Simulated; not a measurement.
## HfS2 (1T monolayer): converging the G0W0 gap

How do accuracy and time trade against each other in G0W0 on HfS2 (1T monolayer)?

Method: G0W0 on PBE, plane waves, PAW; PAW set soft_1.

**1. Set-up**

The cell holds 3 atoms: 1 Hf and 2 S. Cell: a = 3.622 Å, b = 3.622 Å, c = 29.000 Å, α = 90.0°, β = 90.0°, γ = 120.0°. Vacuum lies along c.

The structure was relaxed with PBE-D3(BJ). The runs that relaxed it are not among those shown. Spin-orbit coupling is left out unless a step names it. The Coulomb interaction is cut off across the vacuum.

**2. 196 empty bands, screening to 41 eV**

Now the one-shot GW correction: screening in the RPA, then the self-energy of the levels asked for. This step takes PAW set soft_1 files.

Input file input.yaml:

```yaml
crystal:
  lattice:
    - [3.6221840922, 0.0, 0.0]
    - [-1.8110920461, 3.1369034411, 0.0]
    - [0.0, 0.0, 29.0]
  atoms:
    - { symbol: Hf, position: [0.0, 0.0, 0.5] }
    - { symbol: S, position: [0.3333333333, 0.6666666667, 0.5501038456] }
    - { symbol: S, position: [0.6666666667, 0.3333333333, 0.4498961544] }
  periodic: [true, true, false]
kpoints:
  mp_grid: { grid: [6, 6, 1] }
hamiltonian:
  xc: pbe
  pseudopotentials: { kind: paw, paw: { folder: soft_1 } }
scf:
  occupations: { method: fixed }
gw:
  n_empty_bands: 196
  ecut_chi: 41
  qp_bands: [v2, c2]
  qp_kpoints: band_edges
  screening: { model: contour_deformation }
```

On the command line:

```console
> dft run input.yaml --threads 4 --pin off --max-ram 17510MiB --backend cpu --events-out ev --progress --plain --runs-dir out
```

Numbers of over 12 decimals in the logs are rounded to 6 here.

Output:

```text
Engine: dft, aarch64-unknown-linux-gnu
Pseudopotentials: kind: paw
Pseudopotential: Hf, paw, valence charge 26, recommended cutoff 420 eV (normal), soft_1/Hf.paw
Pseudopotential: S, paw, valence charge 6, recommended cutoff 420 eV (normal), soft_1/S.paw
Functional definition: PBE
  parameter kappa = 0.804
  parameter beta = 0.066725
  exchange = pbe_x(kappa = kappa, mu = beta*pi^2/3)
  correlation = pbe_c(beta = beta)
Crystal: 3 atoms, lattice volume = 329.511 Å³
Basis set: ecut = 420 eV, 6337 PW (Γ)
Bands: 23, of which v1, the nominal top of the filled ones, is band 19 counted from 1 (18 counted from 0)
Symmetry: 12 space group operations
Space group: P-3m1 (ITA 164), of the structure as read, at distance tolerance 6.9e-5 Å
k-points: 7 of 36
Non-local potential: Hf, projectors of the file, l = 0: 3, l = 1: 2, l = 2: 2, l = 3: 3
Non-local potential: S, projectors of the file, l = 0: 2, l = 1: 2, l = 2: 1
PAW form: soft (Blöchl's): semilocal exchange-correlation on the pseudo side does not see the compensation charge
PAW one-centre angular grid: Hf, 590 points (default); XC on 64 Gauss nodes
PAW one-centre angular grid: S, 110 points (default); XC on 64 Gauss nodes
Initial density: superposition of atomic densities (neutral atoms: chi_scale 0, normalization atom)
Initial wavefunctions: pseudopotential atomic-orbital guess
Functional: x = pbe(κ = 0.804, μ = 0.219515), c = pbe(β = 0.066725)
SCF iter   1: F=—  HF=-17531.934597 eV  |F-HF|=—  |Δ(HF+E_count)|=         —  Δρ=2.39e-2  dr2=3.04e0  ethr=3.10e-3  ⟨swp⟩=7.1  Hψ=902  notcnv=0  defer=11
preconditioner: auto → none  [insulator: Δε(μ)=2.184 eV  Ē_g=11.544 eV  n_scr=16 (ndim 8)  ℏωp=11.2 eV  f_vac=0.769  ε∞_Penn≈1.9]
SCF iter   2: F=—  HF=-17531.243721 eV  |F-HF|=—  |Δ(HF+E_count)|=   6.91e-1  Δρ=1.27e-2  dr2=1.06e0  ethr=3.10e-3  ⟨swp⟩=4.1  Hψ=457  notcnv=0  defer=13
SCF iter   3: F=—  HF=-17531.079999 eV  |F-HF|=—  |Δ(HF+E_count)|=   1.64e-1  Δρ=6.41e-3  dr2=2.81e-1  ethr=2.78e-3  ⟨swp⟩=4.7  Hψ=400  notcnv=0  defer=14
SCF iter   4: F=—  HF=-17531.031288 eV  |F-HF|=—  |Δ(HF+E_count)|=   4.87e-2  Δρ=3.27e-3  dr2=2.94e-2  ethr=7.40e-4  ⟨swp⟩=3.3  Hψ=326  notcnv=0  defer=13
SCF iter   5: F=—  HF=-17531.032554 eV  |F-HF|=—  |Δ(HF+E_count)|=   1.27e-3  Δρ=7.92e-4  dr2=1.21e-3  ethr=7.75e-5  ⟨swp⟩=3.1  Hψ=337  notcnv=0  defer=13
SCF iter   6: F=—  HF=-17531.032328 eV  |F-HF|=—  |Δ(HF+E_count)|=   2.26e-4  Δρ=2.28e-4  dr2=2.08e-4  ethr=3.18e-6  ⟨swp⟩=3.4  Hψ=408  notcnv=0  defer=13
SCF iter   7: F=—  HF=-17531.032290 eV  |F-HF|=—  |Δ(HF+E_count)|=   3.76e-5  Δρ=3.06e-5  dr2=2.35e-6  ethr=5.47e-7  ⟨swp⟩=3.1  Hψ=321  notcnv=0  defer=13
SCF iter   8: F=—  HF=-17531.032291 eV  |F-HF|=—  |Δ(HF+E_count)|=   1.06e-6  Δρ=8.74e-6  dr2=1.16e-7  ethr=6.19e-9  ⟨swp⟩=3.3  Hψ=389  notcnv=0  defer=13
SCF iter   9: F=-17531.032291 eV  HF=-17531.032291 eV  |F-HF|=5.57e-8  |Δ(HF+E_count)|=   6.89e-8  Δρ=3.08e-6  dr2=6.23e-8  ethr=2.63e-10  ⟨swp⟩=13.3  Hψ=988  notcnv=0
SCF 1 converged in 9 iterations: F = -17531.032291 eV  dr2 = 6.23e-8
  greatest PAW one-centre occupation: 0.999 electrons in one spin orbital (limit 2), on the Hf atom at site 0 (counted from 0), in its partial waves of l = 0
NSCF: frozen V_eff on 7 k-points
G₀W₀ screening: q 1/7
[... further progress lines ...]
SCF converged after 9 iterations
Free energy (F): -17531.032291 eV
Harris-Foulkes:  -17531.032291 eV  (|F-HF|=5.57e-8)
Internal energy: -17531.032291 eV  (E = F + TS)
E sigma→0 (E₀):  -17531.032291 eV
Fermi energy:    -6.341143 eV
--- Per-component energies (eV) ---
  E_band       = -790.043605
  E_kinetic    = 615.965339
  E_local      = -78380.822671  (includes V_loc(G=0)·N_el)
  E_nonlocal   = 130.046786
  E_hartree    = 38671.466790
  E_xc         = -443.790335
  E_vxc        = -419.383007  (∫ρ·V_xc dr)
  E_paw        = -8914.800867  (= ΣΔE_a)
  E_vpaw       = -78.828864  (= ΣTr[D̂ρ^β])
  E_aug_tail   = 0.000081  (compensation charges beyond the density's cutoff)
  E_ewald      = 30790.902587
  E_smearing   = -0.000000  (= −TS)
  E_closure    = -0.000000  (closes the sum)
  Σ components = -17531.032291   (vs F -17531.032291, Δ=0.00e0)
--- Band table (eV; the first three rows and the last of 7) ---
  k-point 0: bands = [... 15 lower, -8.9663, -7.2545, -6.3411, -6.3411, -4.2905, -4.2905, -3.5759, -1.0318]
  k-point 1: bands = [... 15 lower, -8.8202, -7.8622, -6.9286, -6.8538, -4.4287, -3.5145, -3.0519, -1.4604]
  k-point 2: bands = [... 15 lower, -8.8882, -8.7045, -7.3855, -7.2488, -4.9388, -2.6011, -2.3726, -0.6269]
  k-point 6: bands = [... 15 lower, -9.7982, -8.2329, -8.2329, -8.1519, -3.5358, -2.7287, -2.7287, -0.4100]
--- G₀W₀: contour deformation, 7 samples at zero and on the imaginary axis and 2 off it, 36 q-points, 196 empty bands' worth ---
  eigenvalues of the whole cell's RPA ε∞ on this k-mesh (on a slab, of 1 + 4πα/V) = 1.1559, 3.1651, 3.1651; static W/v taken at q = 0 is 0.524153
  bands read: the sum over 215 bands ends inside a degenerate multiplet in 1 slot, whose members it reads at an even weight; the widest, k=6: bands 215 to 216 (counted from 1) at 1/2 each
  gw.qp_kpoints: band_edges: 7 of 7 stored k-points solved, in 1 pass; an edge of the gap read off the rows below is read off those points alone
    ik  band        ε_KS         Σx   Σc(E_QP)       V_xc       Z   E_QP_lin       E_QP  E_QP is
     0    18     -6.3411   -18.6225     2.0488   -16.3284  0.7360    -6.5882    -6.5864  root
     0    19     -6.3411   -18.6225     2.0488   -16.3284  0.7360    -6.5882    -6.5864  root
     0    20     -4.2905   -10.7608    -4.1669   -15.9050  0.7385    -3.2730    -3.3132  root
     0    21     -4.2905   -10.7608    -4.1669   -15.9050  0.7385    -3.2730    -3.3132  root
     1    18     -6.9286   -18.1293     1.9992   -15.8463  0.7308    -7.2149    -7.2124  root
     1    19     -6.8538   -17.8852     2.3618   -15.1564  0.7243    -7.2256    -7.2208  root
     1    20     -4.4287   -10.4173    -3.9424   -15.2824  0.7399    -3.4713    -3.5060  root
     1    21     -3.5145   -11.2166    -4.3136   -16.5180  0.7253    -2.4799    -2.5267  root
     2    18     -7.3855   -18.3557     2.3528   -15.6450  0.7249    -7.7483    -7.7434  root
     2    19     -7.2488   -18.0170     2.4850   -15.1602  0.7166    -7.6260    -7.6206  root
     2    20     -4.9388   -10.0735    -3.6299   -14.5645  0.7438    -4.0499    -4.0777  root
     2    21     -2.6011   -11.3724    -4.9412   -17.3536  0.7090    -1.5106    -1.5611  root
     3    18     -7.6539   -17.9866     2.6660   -14.8908  0.7105    -8.0919    -8.0836  root
     3    19     -7.3955   -18.5974     2.5132   -15.7051  0.7246    -7.7799    -7.7746  root
     3    20     -5.1223   -10.2408    -3.4572   -14.5447  0.7436    -4.2498    -4.2756  root
     3    21     -2.1976   -11.8301    -5.2683   -18.1856  0.7050    -1.0488    -1.1104  root
     4    18     -7.9246   -17.9170     2.3351   -15.2420  0.7142    -8.2704    -8.2644  root
     4    19     -6.9419   -18.2069     2.4361   -15.4235  0.7217    -7.2935    -7.2892  root
     4    20     -3.9554   -10.3755    -4.2655   -15.5777  0.7293    -2.9784    -3.0187  root
     4    21     -3.7078   -10.7208    -3.8195   -15.4488  0.7292    -2.7651    -2.7993  root
     5    18     -8.3201   -18.2569     2.7522   -15.1225  0.7002    -8.7096    -8.7023  root
     5    19     -7.5986   -18.1463     2.6475   -15.1000  0.7106    -8.0036    -7.9974  root
     5    20     -4.2088   -10.5846    -3.7973   -15.2740  0.7344    -3.2820    -3.3166  root
     5    21     -2.8179   -10.8622    -4.6068   -16.4578  0.7146    -1.7851    -1.8291  root
     6    18     -8.2329   -18.3721     2.8539   -15.1577  0.6865    -8.5993    -8.5934  root
     6    19     -8.1519   -18.1485     2.9472   -14.7276  0.7032    -8.6350    -8.6256  root
     6    20     -3.5358   -10.2891    -4.5699   -15.8181  0.7325    -2.5302    -2.5767  root
     6    21     -2.7287   -10.9503    -4.6190   -16.5576  0.7084    -1.6963    -1.7403  root
```

The job ended after 36 s (4 threads of Arm Neoverse V1, shared host; peak memory 1.2 GiB; 2.3 min of CPU time).

This step gave:

```yaml
bands_summed: 215
plane_waves_in_the_screening_matrix: 169
q_points_in_the_mesh: 36
g0w0_gap_on_the_mesh: 2.311 eV
k_of_the_valence_top: 0, 0, 0
k_of_the_conduction_bottom: 0, -0.5, 0
starting_gap_on_the_mesh: 1.219 eV
z_at_the_valence_top: 0.7360
z_at_the_conduction_bottom: 0.7436
least_direct_g0w0_gap_on_the_computed_points: 3.273 eV
```

The gap on the mesh goes from 1.22 eV to 2.31 eV, a correction of +1.09 eV. Between the two edge states, bare exchange in place of the xc potential would open the gap by 6.60 eV, and correlation takes back 5.51 eV.

**3. 485 empty bands, screening to 75 eV**

Bands and screening cutoff are moved together, since each hides the error of the other.

Changes to input.yaml since step 2:

```diff
@@ -17,5 +17,6 @@
   occupations: { method: fixed }
+  convergence: { dr2_threshold: 1.0e-10 }
 gw:
-  n_empty_bands: 196
-  ecut_chi: 41
+  n_empty_bands: 485
+  ecut_chi: 75.0
   qp_bands: [v2, c2]
```

Output:

```text
[...]
Crystal: 3 atoms, lattice volume = 329.511 Å³
Basis set: ecut = 420 eV, 6337 PW (Γ)
Bands: 23, of which v1, the nominal top of the filled ones, is band 19 counted from 1 (18 counted from 0)
Symmetry: 12 space group operations
[...]
k-points: 7 of 36
[...]
SCF iter   1: F=—  HF=-17531.934597 eV  |F-HF|=—  |Δ(HF+E_count)|=         —  Δρ=2.39e-2  dr2=3.04e0  ethr=3.10e-3  ⟨swp⟩=7.1  Hψ=902  notcnv=0  defer=11
[...]
SCF iter  11: F=-17531.032291 eV  HF=-17531.032291 eV  |F-HF|=7.28e-12  |Δ(HF+E_count)|=  2.76e-10  Δρ=6.37e-8  dr2=1.22e-11  ethr=1.00e-12  ⟨swp⟩=12.1  Hψ=1247  notcnv=0
SCF 1 converged in 11 iterations: F = -17531.032291 eV  dr2 = 1.22e-11
[...]
NSCF: frozen V_eff on 7 k-points
G₀W₀ screening: q 1/7
[... further progress lines ...]
SCF converged after 11 iterations
Free energy (F): -17531.032291 eV
[...]
Internal energy: -17531.032291 eV  (E = F + TS)
E sigma→0 (E₀):  -17531.032291 eV
Fermi energy:    -6.341305 eV
[...]
--- Band table (eV; the first three rows and the last of 7) ---
  k-point 0: bands = [... 15 lower, -8.9665, -7.2547, -6.3413, -6.3413, -4.2907, -4.2907, -3.5761, -1.0319]
  k-point 1: bands = [... 15 lower, -8.8204, -7.8624, -6.9287, -6.8540, -4.4289, -3.5147, -3.0521, -1.4606]
  k-point 2: bands = [... 15 lower, -8.8884, -8.7047, -7.3857, -7.2489, -4.9390, -2.6013, -2.3728, -0.6270]
  k-point 6: bands = [... 15 lower, -9.7984, -8.2331, -8.2331, -8.1521, -3.5360, -2.7289, -2.7289, -0.4102]
[...]
0    18     -6.3413   -18.6225     1.7593   -16.3284  0.7278    -6.8853    -6.8760  root
     0    19     -6.3413   -18.6225     1.7593   -16.3284  0.7278    -6.8853    -6.8760  root
     0    20     -4.2907   -10.7609    -4.4012   -15.9051  0.7330    -3.5262    -3.5478  root
     0    21     -4.2907   -10.7609    -4.4012   -15.9051  0.7330    -3.5262    -3.5478  root
     1    18     -6.9287   -18.1293     1.7330   -15.8463  0.7234    -7.4892    -7.4786  root
     1    19     -6.8540   -17.8852     2.1145   -15.1564  0.7161    -7.4827    -7.4682  root
     1    20     -4.4289   -10.4174    -4.1678   -15.2825  0.7344    -3.7134    -3.7317  root
     1    21     -3.5147   -11.2168    -4.5648   -16.5180  0.7188    -2.7538    -2.7782  root
[...]
6    18     -8.2331   -18.3721     2.6318   -15.1577  0.6780    -8.8299    -8.8156  root
     6    19     -8.1521   -18.1485     2.7318   -14.7276  0.6969    -8.8631    -8.8412  root
     6    20     -3.5360   -10.2892    -4.8009   -15.8182  0.7272    -2.7833    -2.8080  root
     6    21     -2.7289   -10.9504    -4.8672   -16.5577  0.7018    -1.9674    -1.9888  root
```

It took 2.9 min on 4 threads; peak memory 3 GiB.

Numbers from this step:

```yaml
bands_summed: 504
plane_waves_in_the_screening_matrix: 515
q_points_in_the_mesh: 36
g0w0_gap_on_the_mesh: 2.387 eV
k_of_the_valence_top: 0, 0, 0
k_of_the_conduction_bottom: 0, -0.5, 0
starting_gap_on_the_mesh: 1.219 eV
z_at_the_valence_top: 0.7278
z_at_the_conduction_bottom: 0.7381
least_direct_g0w0_gap_on_the_computed_points: 3.328 eV
```

Against the run with 6×6×1 mesh, 196 empty bands, screening to 41 eV, PAW set soft_1 files, the gap moves by +0.08 eV.

**4. Side by side**

Times are wall times on 4 threads of Arm Neoverse V1, shared host, good to a factor of about two.

```csv
mesh,files,frequency,bands summed,cutoff (eV),start (eV),G0W0 (eV),time,host memory (GiB)
6×6×1,PAW set soft_1,contour deformation,215,41,1.219,2.311,36 s,1.2
6×6×1,PAW set soft_1,contour deformation,504,75,1.219,2.387,2.9 min,3.0
```

The parts of the quasiparticle energy at the two band edges (eV; QP = start + Σx + Σc − Vxc):

```csv
run,edge,start,Σx,Σc,Vxc,Z,QP
215 bands,valence top,-6.34,-18.62,2.05,-16.33,0.74,-6.59
215 bands,conduction bottom,-5.12,-10.24,-3.46,-14.54,0.74,-4.28
504 bands,valence top,-6.34,-18.62,1.76,-16.33,0.73,-6.88
504 bands,conduction bottom,-5.12,-10.24,-3.67,-14.54,0.74,-4.49
```

**5. Summary of results**

| Item | Value |
| --- | --- |
| 215 bands, 41 eV | 2.311 eV |
| 504 bands, 75 eV | 2.387 eV |
| estimated limit in bands and cutoff | 2.44 eV |
| mesh and start | 6×6×1, PBE |

In words: A line in one over the bands through the two rungs gives 2.44 eV, +0.06 eV from the top rung; with two points alone it is an unchecked estimate. The rungs stand 0.13 eV (215 bands) and 0.06 eV (504 bands) from it. From 215 to 504 bands the gap moves by +0.08 eV while the time grows 4.8-fold. Σc changes by −0.29 eV at the valence top and −0.21 eV at the conduction bottom, so the levels themselves move more than the gap between them. The mesh in the plane is coarse for a sheet; gap and any exciton binding can still move on denser ones. The many-body steps are scalar-relativistic: spin-orbit coupling is not in them.

[Paths, hosts, dates, memory and timing lines, banners, echoed tables and standing remarks are left out of the program output.]

[Logs are printed without paths, hosts, clocks, repeated set-up lines and the standing remarks that a program may print on its own settings, such as how far it seeks lower states.]

[Runs of the session that timed out or met a known fault of the program may be left out.]

[Cells called generated may have been cut or substituted from an entry of the Crystallography Open Database or the Materials Project.]

[Hosts, paths, dates, database ids (printed as entryN), source tags and the programs' standing remarks are cut or masked in the printed files.]
